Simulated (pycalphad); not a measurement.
Computed with pycalphad from the COST 507 light-alloy database (1999), at 1 atm. These are 1990s assessments: newer ones move some temperatures and phases. Diffusion is slow at the low end, where real alloys seldom reach equilibrium.

Q: How does the equilibrium phase assembly of Al-0.34Zn (at.%) change on cooling from 827 °C to 77 °C?

A: 
| T (°C) | phases above | phases below |
|---|---|---|
| 658.9 | liquid | fcc + liquid |
| 657.1 | fcc + liquid | fcc |
Changes were sought between steps of 25 K, so a narrower field can be missed.
